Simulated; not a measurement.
Input file for the program: R-B3LYP/def2-TZVPPD on H2O (SMILES O). Files ending in .json are basis or fitting sets from the Basis Set Exchange.

Input for the program:
```yaml
crystal:
  periodic: [false, false, false]
  atoms:
    - {symbol: O, position_ang: [-0.50999344, -0.24998942, 0.81977079]}
    - {symbol: H, position_ang: [-0.89635129, 0.48937373, 0.34103602]}
    - {symbol: H, position_ang: [-0.84043481, -0.16947427, 1.73175371]}
basis:
  gaussian:
    orbitals: def2-TZVPPD.json
hamiltonian:
  xc: {name: B3LYP}
scf: {lower_state_search: off}
```

Predict the final total energy.

-76.4693 hartree.
